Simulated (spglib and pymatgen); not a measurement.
NbNiP: orthorhombic, a = 6.1308 Å, b = 3.5888 Å, c = 7.0734 Å, α = 90.00°, β = 90.00°, γ = 90.00°.

### Question
Compute d for (001) and (-1 2 -1) and their interplanar angle.

### Answer
d(001) = 7.073 Å, d(-1 2 -1) = 1.673 Å, angle between normals 103.7°; both lie in the zone [-2 -1 0].

### Question
Compute d for (320) and (212) and their interplanar angle.

### Answer
d(320) = 1.348 Å, d(212) = 1.946 Å, angle between normals 34.3°; both lie in the zone [4 -6 -1].

### Question
Give the spacings of the planes (3 3 -1) and (0 2 -1) and the angle between them.

### Answer
d(3 3 -1) = 1.022 Å, d(0 2 -1) = 1.739 Å, angle between normals 30.3°; both lie in the zone [-1 3 6].

The structure is the DFT-relaxed one (GGA, GGA+U or r2SCAN) of Materials Project entry mp-20932. By spglib and pymatgen, symprec 0.01 Å.
